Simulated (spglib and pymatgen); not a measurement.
**YFeCo₃B in P6/mmm**

Space group P6/mmm (No. 191); a = b = 5.0347 Å, c = 6.8251 Å, α = β = 90.00°, γ = 120.00°

```
atom  site  symmetry       x       y       z
----  ----  --------  ------  ------  ------
Y       1a     6/mmm  0.0000  0.0000  0.0000
Y       1b     6/mmm  0.0000  0.0000  0.5000
Fe      2c      -6m2  0.3333  0.6667  0.0000
Co      6i       2mm  0.5000  0.5000  0.2860
B       2d      -6m2  0.3333  0.6667  0.5000
```

In the conventional cell, repeated periodically, the B atom at (0.3333, 0.6667, 0.5000) of the first cell is removed; no atom relaxes.

**Question.** Give the symmetry of the changed crystal and its independent sites.

**Answer.** Hexagonal, point group -6m2 (order 12, from 24), Pearson symbol hP11. Sites in one of the equivalent settings:

Space group P-6m2 (No. 187); a = b = 5.035 Å, c = 6.825 Å, α = β = 90.00°, γ = 120.00°

```json
[
 {"atom": "Y", "site": "1a", "symmetry": "-6m2", "x": "0.0000", "y": "0.0000", "z": "0.0000"},
 {"atom": "Y", "site": "1b", "symmetry": "-6m2", "x": "0.0000", "y": "0.0000", "z": "0.5000"},
 {"atom": "Fe", "site": "1e", "symmetry": "-6m2", "x": "0.6667", "y": "0.3333", "z": "0.0000"},
 {"atom": "Fe", "site": "1c", "symmetry": "-6m2", "x": "0.3333", "y": "0.6667", "z": "0.0000"},
 {"atom": "Co", "site": "6n", "symmetry": ".m.", "x": "0.5000", "y": "0.5000", "z": "0.2860"},
 {"atom": "B", "site": "1f", "symmetry": "-6m2", "x": "0.6667", "y": "0.3333", "z": "0.5000"}
]
```

Coordinates from mp-1101797 of the Materials Project (computed, not measured). Worked out with spglib and pymatgen to 0.01 Å.
